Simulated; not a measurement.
DFT, PBE, plane waves, the program's default PAW files: SiNi, atoms displaced (from the phase in space group 59, mp-999192), 4 atoms, spin-polarised from a ferromagnetic start (2 μB on Ni), ending non-magnetic. Basis and mesh were picked for this test and aren't claimed converged.

| Property | Value |
|---|---|
| cell | 2.94, 3.28, 4.68 Å; 90, 90, 90° |
| distance to the nearest atom | 2.29 to 2.32 Å |
| task | single point |
| k mesh | 6×6×4 |
| hamiltonian.xc | pbe |
| kind of files | paw |
| scf.occupations.method | fermi_dirac |
| scf.occupations.width | 0.05 eV |
| output.forces | true |
| magnetization.spin_polarized | true |
| binding of workers (--pin) | off |
| k-point pools (--kpoint-pools) | 1 |
| memory maximum (--max-ram) | 8GiB |
| accuracy | medium (default) |
| basis.precision | auto (default) |
| basis.xc_grid | 2 (default) |
| scf.mixing.algorithm | auto (default) |
| scf.mixing.preconditioner | auto (default) |
| scf.convergence.dr2_threshold | 1e-07 (default) |
| scf.lower_state_search | light (default) |
| k-points after symmetry (for each spin) | 76 |
| bands at the start | 29 |
| electrons | 44 |
| plane waves at Γ | 893 |
| cutoff (eV) | 420 |
| FFT grid | 20×24×32 |
| symmetry operations | 1 |

One run each.

All on 4 threads. Base settings, kept where nothing else is said: scf.eigensolver.kind = auto (default), scf.eigensolver.mixed_precision = false (default), scf.eigensolver.cushion = auto (default), scf.eigensolver.full_accuracy = false (default), scf.algorithm = auto (default) (scf.eigensolver.max_subspace_factor, scf.eigensolver.real_solve not set). The settings tried:
- scf.eigensolver.kind = davidson, scf.eigensolver.mixed_precision = true
- scf.eigensolver.full_accuracy = true
- scf.eigensolver.mixed_precision = true
- the base settings
- scf.algorithm = direct_min
- scf.algorithm = density_mixing
- scf.eigensolver.kind = davidson, scf.eigensolver.max_subspace_factor = 2
- scf.eigensolver.kind = davidson
- scf.eigensolver.kind = davidson, scf.eigensolver.cushion = true
- scf.eigensolver.kind = davidson, scf.eigensolver.max_subspace_factor = 6
- scf.eigensolver.real_solve = false

Problem. Which settings need the fewest applications of H to a band, which the most, and do any fail to converge?

Solution. Fewest applications of H to a band, with those close behind: scf.eigensolver.real_solve = false (109335); the base settings (109478); scf.algorithm = density_mixing (109478). Most among those that reach the base run's result: scf.algorithm = direct_min (518835). All converged.

| setting | applications of H to a band | SCF iterations (all cycles of the run, searches included) | end |
|---|---|---|---|
| scf.eigensolver.real_solve = false | 109335 | 12 | converged |
| the base settings | 109478 | 12 | converged |
| scf.algorithm = density_mixing | 109478 | 12 | converged |
| scf.eigensolver.kind = davidson, scf.eigensolver.cushion = true | 178046 | 13 | converged |
| scf.eigensolver.kind = davidson | 180151 | 14 | converged |
| scf.eigensolver.kind = davidson, scf.eigensolver.max_subspace_factor = 6 | 180151 | 14 | converged |
| scf.eigensolver.kind = davidson, scf.eigensolver.max_subspace_factor = 2 | 192203 | 14 | converged |
| scf.eigensolver.kind = davidson, scf.eigensolver.mixed_precision = true | 222065 | 14 | converged |
| scf.eigensolver.mixed_precision = true | 222065 | 14 | converged |
| scf.eigensolver.full_accuracy = true | 305654 | 13 | converged |
| scf.algorithm = direct_min | 518835 | 14 | converged |

An iteration's cost differs between solvers, so these counts don't give the time.

Keys are those of the program.
